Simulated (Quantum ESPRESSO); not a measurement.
BaSrMgH6 (changed cell): field gradients at the nuclei

```
CELL_PARAMETERS angstrom
      5.62293     0.00000     0.00000
     -2.81147     4.86960     0.00000
      0.00000     0.00000     4.39540
ATOMIC_POSITIONS crystal
  Ba 0.66667 0.33333 0.26872
  Sr 0.33333 0.66667 0.74707
  Mg 0.00000 0.00000 0.99563
  H  0.82714 0.65427 0.76805
  H  0.17596 0.35192 0.22815
  H  0.34573 0.17286 0.76805
  H  0.64808 0.82404 0.22815
  H  0.82714 0.17286 0.76805
  H  0.17596 0.82404 0.22815
```
The cell was made here from a computed Materials Project entry: one of 2 Sr replaced by Ba, cell and atoms relaxed (PBE without dispersion, pw.x of a modified build of Quantum ESPRESSO, symmetry kept). The parent is Sr2MgH6 in P-3m1; whether this form has been observed was not checked. The swapped cell is a model, not a known phase. Stability against distortions was not tested.

Convention: |Vzz| is the largest principal value, η_Q = (Vxx − Vyy)/Vzz, |C_Q| = |eQVzz/h|. Cores are frozen. Against all-electron runs on small test molecules, this scheme's |Vzz| missed by −3 to +1 % on H. Ba, Sr, Mg had no test against all-electron runs. Spin–orbit coupling is left out, a limit on Ba. The structure is static (0 K, no zero-point motion).

Quadrupole moments taken as inputs (sizes, barn, from the tables of PySCF and pymatgen): ¹³⁷Ba 0.245, ⁸⁷Sr 0.305, ²⁵Mg 0.199, ²H 0.00286.

**Question.** What do the calculations give at each independent site (field gradients by a PBE PAW density (pw.x of Quantum ESPRESSO, JTH datasets) with the all-electron reconstruction of Petrilli and co-workers, 30 Ha, k-mesh 5×5×6 through Γ)?

**Answer.** 
```
site                site symmetry  Vzz (10²¹ V/m²)   η_Q   ∣C_Q∣ (MHz)
------------------  -------------  ---------------  ----  ------------
Ba (atom 1)                    3m            -5.64  0.00  33.4 (¹³⁷Ba)
Sr (atom 2)                    3m            -2.31  0.00   17.0 (⁸⁷Sr)
Mg (atom 3)                    3m             0.94  0.00   4.54 (²⁵Mg)
H1 (atoms 4, 6, 8)              m             0.31  0.02    0.021 (²H)
H2 (atoms 5, 7, 9)              m             0.22  0.28    0.015 (²H)
```
